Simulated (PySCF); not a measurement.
Gas-phase reaction: Si(NH₂)₄ + 3 C + 2 H = 4 N + (CH₃)₃SiH

Energies from PySCF, thermal terms from the rigid-rotor harmonic-oscillator model, ideal gas at 1 bar. † marks an energy on the PBE0/def2-TZVP geometry and frequencies; other levels use their own. MP2 freezes the core. 6-31G* has spherical d functions here. Open shells (unrestricted): C (multiplicity 3), H (multiplicity 2), N (multiplicity 4); the rest are closed-shell singlets. Spin-orbit splitting is ignored; it lowers the true energy and changes the entropy of C. B3LYP is the form with VWN-RPA correlation. Si(NH₂)₄: computed as isolated molecules; such fragments, hydroxides, amides, oligomers or adducts are transient or little studied in the gas. MP2 isn't extrapolated to the basis-set limit.

B3LYP/6-31G* gives ΔH°(298 K) = -595 kJ.

Problem. What do MP2/def2-TZVPP†, PBE0/def2-TZVP, B3LYP/def2-TZVP† give?

Solution. MP2/def2-TZVPP†: -489 kJ; PBE0/def2-TZVP: -516 kJ; B3LYP/def2-TZVP†: -467 kJ. For scale, ΔH°(298 K) is -595 kJ at this level, -467 kJ at ωB97M-V/def2-TZVP†, and runs from -968 to 177 kJ over the 18 levels computed († marks an energy on the PBE0/def2-TZVP geometry).
